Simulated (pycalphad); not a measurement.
## Freezing of Mg-Al-Cu alloys with rising Al

Source of the numbers: pycalphad with the COST 507 light-alloy database (1999); pressure 1 atm. These are 1990s assessments: newer ones move some temperatures and phases. Amounts are mole fractions of atoms.

Scheil-Gulliver runs (no diffusion in the solid, steps of 2 K) beside full equilibrium.

```tsv
alloy	liquidus (K)	Scheil, half solid (K)	Scheil, 80 % solid (K)	Scheil, invariant end (K)	liquid left at that end	equilibrium solidus (K)
Mg-0.5648Al-6.4Cu (wt.%)	899	875	798	754	0.12	754
Mg-1.14Al-6.396Cu (wt.%)	896	871	794	754	0.07	754
Mg-1.703Al-6.393Cu (wt.%)	893	867	799	754	0.03	787
Mg-4.543Al-6.375Cu (wt.%)	880	847	793	698	0.01	790
Mg-6.799Al-6.36Cu (wt.%)	869	829	770	698	0.04	769
```
